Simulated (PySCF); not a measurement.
Series GeXY, Y = methyl, computed as singlets and as triplets. Isolated molecules, 0 K electronic values unless said otherwise. One relaxed conformer stands for each flexible species; it need not be the lowest. Strings in code marks are SMILES.

Quantity: adiabatic spin-state energy, in kcal/mol. HF references are unrestricted for open shells and restricted for singlets.

Level 1: B3LYP-D3(BJ)/def2-TZVP (PySCF)
Level 2: PBE-D3(BJ)/def2-TZVP // B3LYP-D3(BJ)/def2-TZVP (PySCF)
Level 3: B3LYP/3-21G // B3LYP-D3(BJ)/def2-TZVP (PySCF)
Level 4: HF/3-21G // B3LYP-D3(BJ)/def2-TZVP (PySCF)

```json
[
 {"species": "`[C-]#[N+][Ge][CH3]`: multiplicity 3 minus multiplicity 1", "level 1": "41.7", "level 2": "38.5", "level 3": "___", "level 4": "27.4"},
 {"species": "`[CH3][GeH]`: multiplicity 3 minus multiplicity 1", "level 1": "28.5", "level 2": "25.7", "level 3": "27.1", "level 4": "___"},
 {"species": "`[CH3][Ge][SiH3]`: multiplicity 3 minus multiplicity 1", "level 1": "19.9", "level 2": "17.8", "level 3": "21.4", "level 4": "___"}
]
```

Task: Some entries are withheld; supply them.

Result: 
- `[C-]#[N+][Ge][CH3]`: multiplicity 3 minus multiplicity 1, level 3: 40.1
- `[CH3][GeH]`: multiplicity 3 minus multiplicity 1, level 4: 11.7
- `[CH3][Ge][SiH3]`: multiplicity 3 minus multiplicity 1, level 4: 5.04
